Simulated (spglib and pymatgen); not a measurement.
Space group R-3m, hexagonal axes (No. 166); a = b = 3.0814 Å, c = 14.4413 Å, α = β = 90.00°, γ = 120.00°

| atom | site | symmetry | x | y | z |
|---|---|---|---|---|---|
| Ti | 6c | 3m | 0.0000 | 0.0000 | 0.2455 |
| C | 3b | -3m | 0.0000 | 0.0000 | 0.5000 |

Problem. What layers does a cut along (012) meet, and what is the surface unit cell?

Solution. Surface mesh 3.081 Å × 5.132 Å, angle 90.0°, area 15.81 Å². The stacking repeats (up to a lateral shift) every 2.503 Å. Layers (atoms within 0.1 Å grouped), per mesh:

| layer | height (Å) | atoms | gap to next (Å) |
|---|---|---|---|
| 1 | 0.02 | Ti2 | 1.25 |
| 2 | 1.27 | C | 1.25 |

Coordinates from mp-1217106 of the Materials Project (computed, not measured). Analysis: spglib and pymatgen, 0.01 Å.
